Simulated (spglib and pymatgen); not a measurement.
# EuAgAs: one structure

Space group P6₃/mmc (No. 194); a = b = 4.5130 Å, c = 8.0869 Å, α = β = 90.00°, γ = 120.00°

| atom | site | symmetry | x | y | z |
|---|---|---|---|---|---|
| Eu | 2a | -3m. | 0.0000 | 0.0000 | 0.0000 |
| Ag | 2d | -6m2 | 0.6667 | 0.3333 | 0.2500 |
| As | 2c | -6m2 | 0.3333 | 0.6667 | 0.2500 |

**Question.** Which reflections appear in the electron diffraction pattern down [1 -1 0]?

**Answer.** one of each Friedel pair, out to 0.99 1/Å (kinematic intensities, thin crystal, no double diffraction; above 0.5 % of the strongest):

```json
[
 {"hkl": "002", "g (1/Å)": "0.247", "d (Å)": "4.043", "I (%)": "3.8"},
 {"hkl": "110", "g (1/Å)": "0.443", "d (Å)": "2.256", "I (%)": "100"},
 {"hkl": "004", "g (1/Å)": "0.495", "d (Å)": "2.022", "I (%)": "83"},
 {"hkl": "112", "g (1/Å)": "0.508", "d (Å)": "1.970", "I (%)": "2.3"},
 {"hkl": "1 1 -2", "g (1/Å)": "0.508", "d (Å)": "1.970", "I (%)": "2.3"},
 {"hkl": "114", "g (1/Å)": "0.664", "d (Å)": "1.506", "I (%)": "48"},
 {"hkl": "1 1 -4", "g (1/Å)": "0.664", "d (Å)": "1.506", "I (%)": "48"},
 {"hkl": "006", "g (1/Å)": "0.742", "d (Å)": "1.348", "I (%)": "1.0"},
 {"hkl": "116", "g (1/Å)": "0.864", "d (Å)": "1.157", "I (%)": "0.7"},
 {"hkl": "1 1 -6", "g (1/Å)": "0.864", "d (Å)": "1.157", "I (%)": "0.7"},
 {"hkl": "220", "g (1/Å)": "0.886", "d (Å)": "1.128", "I (%)": "25"},
 {"hkl": "222", "g (1/Å)": "0.920", "d (Å)": "1.087", "I (%)": "0.6"},
 {"hkl": "2 2 -2", "g (1/Å)": "0.920", "d (Å)": "1.087", "I (%)": "0.6"},
 {"hkl": "008", "g (1/Å)": "0.989", "d (Å)": "1.011", "I (%)": "19"}
]
```

Coordinates from mp-21330 of the Materials Project (computed, not measured). Worked out with spglib and pymatgen to 0.01 Å.
